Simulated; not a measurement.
# A thicker film of KCaF3 (001), CaF2 faces from two thinner ones

In a field along its normal an insulating film takes a dipole p. Written as a length, p/(ε₀AE), it should grow by 1 − 1/ε for each ångström added.

How it was computed: unnamed code, plane waves with PAW datasets (the program's set soft_2), PBE; perovskite films relaxed at a bulk in-plane lattice constant near the measured one, then held in weak fields of both signs with a dipole correction (A is the cell's area, E the outer field).

| run | distance between the outer atoms (Å) | p/(ε₀AE) (Å) |
| --- | --- | --- |
| 2 units | 8.917 | 6.084 |
| 3 units | 13.433 | 8.393 |
| 5 units | 22.462 | ? |

**Question.** What value belongs in the row marked “?”, and how far can the other rows tell?

Two rows fix a line: slope = (8.393 − 6.084) / (13.433 − 8.917) = 0.5113, intercept 1.5247. That slope means ε = 1/(1 − 0.5113) = 2.05. At 22.462 it gives 0.5113 × 22.462 + 1.5247 = 13.010 Å, beyond the rows fitted. Rounding of the rows alone allows about ±0.004 Å there; two rows can't show whether the line holds.

The run itself gives 13.014 Å: a miss of +0.004 Å, or 0.0 % of the value. The length is met to within 1 %, though ε is more sensitive than the length: the two thickest films give ε = 2.05.

**Limits.** This is the electronic response alone. A unit is one step of the cut along the normal (a plane, a pair of planes or a cell), and the layers relax along it, away from their bulk spacing where the functional's lattice constant differs from the one held.

Wall times in the study that this comes from, which may hold more runs than are used here, all on 4 threads of Arm Neoverse V1, shared host:

| run | level | formula | atoms | k-mesh | cutoff | runs | wall time |
| --- | --- | --- | --- | --- | --- | --- | --- |
| relaxation of atoms | PBE | K2Ca3F8 | 13 | 6×6×1 | 420 eV | 3 | 35 to 57 s each |
| SCF | PBE | K2Ca3F8 | 13 | 6×6×1 | 420 eV | 2 | 15 s each |
| relaxation of atoms | PBE | K3Ca4F11 | 18 | 6×6×1 | 420 eV | 1 | 1.8 min |
| SCF | PBE | K3Ca4F11 | 18 | 6×6×1 | 420 eV | 2 | 25 s each |
| relaxation of atoms and DOS | PBE | K5Ca6F17 | 28 | 6×6×1 | 420 eV | 1 | 4.5 min |
| SCF | PBE | K5Ca6F17 | 28 | 6×6×1 | 420 eV | 2 | 64 s each |
| relaxation of atoms | PBE | K5Ca6F17 | 28 | 6×6×1 | 420 eV | 2 | 2.6 min each |
| SCF and bands | PBE | KCaF3 | 5 | 6×6×6 | 420 eV | 1 | 2.1 s |
| align-bands (post-processing) | PBE | K5Ca6F17 | 28 | – | – | 2 | 0.08 to 0.09 s each |
| SCF | HSE06 | KCaF3 | 5 | 4×4×4 | 420 eV | 1 | 8.6 s |
